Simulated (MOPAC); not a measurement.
MOPAC input (PM7):

```
PM7 FORCE THERMO(298,298) PRECISE LET CHARGE=-1 GEO-OK AUX(PRECISION=9) THREADS=1
H3BNa

B     0.01434785 1    0.02190386 1   -1.25393265 1
Na   -0.00843819 1   -0.01314209 1    0.74626124 1
H     1.18221817 1    0.02491416 1   -1.45252461 1
H    -0.56556304 1    1.03525580 1   -1.45443777 1
H    -0.56638335 1   -0.98331032 1   -1.48989650 1
```

From the output:

```
     H    5   3.612540   0.129450   0.175648   0.175650   3.714406

          HEAT OF FORMATION =     -26.287960 KCALS/MOLE

          ZERO POINT ENERGY      17.200 KCAL/MOL

           NORMAL COORDINATE ANALYSIS (Total motion = 1 Angstrom)

   Root No.       1         2         3         4         5         6         7         8

                 1 E       1 E       1 A1      2 E       2 E       2 A1      3 A1      3 E

                 397.7     397.7     674.8     879.4     879.4     987.8    2524.5    2645.2

           1   -0.0000    0.0000   -0.1026   -0.0000    0.0000    0.1432    0.0178   -0.0000
           2   -0.0357    0.0097   -0.0000   -0.0673    0.0098   -0.0000   -0.0000   -0.0636
           3    0.0097    0.0357    0.0000   -0.0102   -0.0646    0.0000    0.0000   -0.0085
           4    0.0000   -0.0000    0.0836    0.0000   -0.0000   -0.0329    0.0006   -0.0000
           5    0.0175   -0.0048   -0.0000    0.0042   -0.0006   -0.0000    0.0000   -0.0002
           6   -0.0048   -0.0175   -0.0000    0.0006    0.0041    0.0000   -0.0000   -0.0000
           7    0.4591   -0.1249   -0.2686    0.0348   -0.0051   -0.2616   -0.0682   -0.0898
           8    0.0545   -0.0148   -0.0380   -0.0595    0.0087   -0.0837    0.3200    0.4591
           9    0.0178    0.0652    0.0000    0.0724    0.4573   -0.0000   -0.0000   -0.0001
          10   -0.3379   -0.3345   -0.2686   -0.0128    0.0315   -0.2616   -0.0682    0.0345
          11   -0.0212    0.0614    0.0190    0.3774    0.1727    0.0419   -0.1600    0.0879
          12   -0.0586   -0.0104   -0.0329    0.2432    0.0376   -0.0725    0.2772   -0.1528
          13   -0.1212    0.4594   -0.2686   -0.0220   -0.0264   -0.2616   -0.0682    0.0554
          14   -0.0495   -0.0422    0.0190    0.3068   -0.2727    0.0419   -0.1600    0.1412
          15    0.0452   -0.0386    0.0329   -0.2206    0.1054    0.0725   -0.2771    0.2451

   Root No.       9

                 3 E

                2645.2

           1    0.0000
           2    0.0091
           3   -0.0679
           4    0.0000
           5    0.0000
           6   -0.0003
           7    0.0128
           8   -0.0657
           9   -0.0003
          10   -0.0894
          11   -0.2286
          12    0.3957
          13    0.0766
          14    0.1958
          15    0.3388

           MASS-WEIGHTED COORDINATE ANALYSIS (NORMAL COORDINATES)

   Root No.       1         2         3         4         5         6         7         8

                 1 E       1 E       1 A1      2 E       2 E       2 A1      3 A1      3 E

                 397.7     397.7     674.8     879.4     879.4     987.8    2524.5    2645.2

           1   -0.0000    0.0000   -0.4786   -0.0000    0.0000    0.6833    0.1023   -0.0000
           2   -0.1921    0.0500   -0.0000   -0.3461    0.0523   -0.0000   -0.0000   -0.3388
           3    0.0500    0.1921    0.0000   -0.0523   -0.3461    0.0000    0.0000   -0.0452
           4    0.0000   -0.0000    0.5685    0.0000   -0.0000   -0.2291    0.0050   -0.0000
           5    0.1373   -0.0357   -0.0000    0.0318   -0.0048   -0.0000    0.0000   -0.0019
           6   -0.0357   -0.1373   -0.0000    0.0048    0.0318    0.0000   -0.0000   -0.0003
           7    0.7535   -0.1962   -0.3826    0.0548   -0.0083   -0.3812   -0.1196   -0.1461
           8    0.0895   -0.0233   -0.0541   -0.0935    0.0142   -0.1220    0.5617    0.7464
           9    0.0279    0.1071    0.0000    0.1131    0.7480   -0.0000   -0.0000   -0.0001
          10   -0.5466   -0.5544   -0.3826   -0.0202    0.0516   -0.3812   -0.1196    0.0562
          11   -0.0358    0.1002    0.0271    0.5927    0.2831    0.0610   -0.2809    0.1431
          12   -0.0956   -0.0182   -0.0469    0.3820    0.0618   -0.1056    0.4865   -0.2488
          13   -0.2068    0.7506   -0.3826   -0.0345   -0.0433   -0.3812   -0.1196    0.0899
          14   -0.0801   -0.0700    0.0271    0.4825   -0.4457    0.0610   -0.2809    0.2294
          15    0.0746   -0.0625    0.0469   -0.3467    0.1720    0.1056   -0.4865    0.3981

   Root No.       9

                 3 E

                2645.2

           1    0.0000
           2    0.0452
           3   -0.3388
           4    0.0000
           5    0.0003
           6   -0.0019
           7    0.0195
           8   -0.0995
           9   -0.0005
          10   -0.1362
          11   -0.3482
          12    0.6028
          13    0.1168
          14    0.2986
          15    0.5166

          DESCRIPTION OF VIBRATIONS

 VIBRATION          2    1E          ATOM PAIR     ENERGY CONTRIBUTION    RADIAL
 FREQUENCY           397.69         B 1 -- H 5         +27.5% (115.6%)      3.1%
 TRANSITION DIPOLE   0.3158         Na2 -- H 5         +27.2% (115.0%)     82.6%
 TRAVEL (Ang.)       0.6068         B 1 -- H 4         +17.0% ( 90.7%)      3.1%
 REDUCED MASS        0.4604         Na2 -- H 4         +15.2% ( 85.8%)     75.6%
 EFFECTIVE MASS      2.5696
 FORCE CONSTANT      0.0429

 VIBRATION          3    1A1         ATOM PAIR     ENERGY CONTRIBUTION    RADIAL
 FREQUENCY           674.76         B 1 -- Na2         +33.2% ( 88.5%)    100.0%
 TRANSITION DIPOLE   0.7058         Na2 -- H 4         +11.2% ( 51.5%)     73.4%
 TRAVEL (Ang.)       0.1815         Na2 -- H 5         +11.2% ( 51.5%)     73.4%
 REDUCED MASS        3.0351         Na2 -- H 3         +11.2% ( 51.5%)     73.4%
 EFFECTIVE MASS     11.0155         B 1 -- H 3         +11.0% ( 51.0%)     40.8%
 FORCE CONSTANT      0.8142         B 1 -- H 5         +11.0% ( 51.0%)     40.8%
                            B 1 -- H 4         +11.0% ( 51.0%)     40.8%

 VIBRATION          5    2E          ATOM PAIR     ENERGY CONTRIBUTION    RADIAL
 FREQUENCY           879.37         B 1 -- H 3         +33.6% ( 77.4%)      0.1%
 TRANSITION DIPOLE   1.0490         Na2 -- H 3         +18.2% ( 57.0%)      0.1%
 TRAVEL (Ang.)       0.3771         B 1 -- H 5         +15.5% ( 52.7%)      6.9%
 REDUCED MASS        0.5391         Na2 -- H 5         +10.2% ( 42.6%)      3.3%
 EFFECTIVE MASS      2.3397
 FORCE CONSTANT      0.2456

 VIBRATION          6    2A1         ATOM PAIR     ENERGY CONTRIBUTION    RADIAL
 FREQUENCY           987.82         B 1 -- H 4         +22.8% ( 66.8%)      0.4%
 TRANSITION DIPOLE   2.5448         B 1 -- H 5         +22.8% ( 66.8%)      0.4%
 TRAVEL (Ang.)       0.1653         B 1 -- H 3         +22.8% ( 66.8%)      0.4%
 REDUCED MASS        2.4980         B 1 -- Na2         +20.3% ( 63.1%)    100.0%
 EFFECTIVE MASS      6.0262
 FORCE CONSTANT      1.4361

 VIBRATION          7    3A1         ATOM PAIR     ENERGY CONTRIBUTION    RADIAL
 FREQUENCY          2524.54         B 1 -- H 4         +16.8% ( 57.4%)     96.2%
 TRANSITION DIPOLE   0.3650         B 1 -- H 5         +16.8% ( 57.4%)     96.2%
 TRAVEL (Ang.)       0.2844         B 1 -- H 3         +16.8% ( 57.4%)     96.2%
 REDUCED MASS        0.3301         Na2 -- H 4         +16.5% ( 56.8%)     41.8%
 EFFECTIVE MASS      1.0611         Na2 -- H 5         +16.5% ( 56.8%)     41.8%
 FORCE CONSTANT      1.2397         Na2 -- H 3         +16.5% ( 56.8%)     41.8%

 VIBRATION          9    3E          ATOM PAIR     ENERGY CONTRIBUTION    RADIAL
 FREQUENCY          2645.22         B 1 -- H 4         +31.5% ( 76.1%)     98.2%
 TRANSITION DIPOLE   0.5380         Na2 -- H 4         +24.4% ( 67.0%)     39.3%
 TRAVEL (Ang.)       0.2171         B 1 -- H 5         +23.4% ( 65.5%)     94.4%
 REDUCED MASS        0.5406         Na2 -- H 5         +17.9% ( 57.4%)     39.3%
 EFFECTIVE MASS      1.6237
 FORCE CONSTANT      2.2288

      SYMMETRY NUMBER FOR POINT-GROUP C3v =  3
```

The dipole moment of an ion depends on the origin.
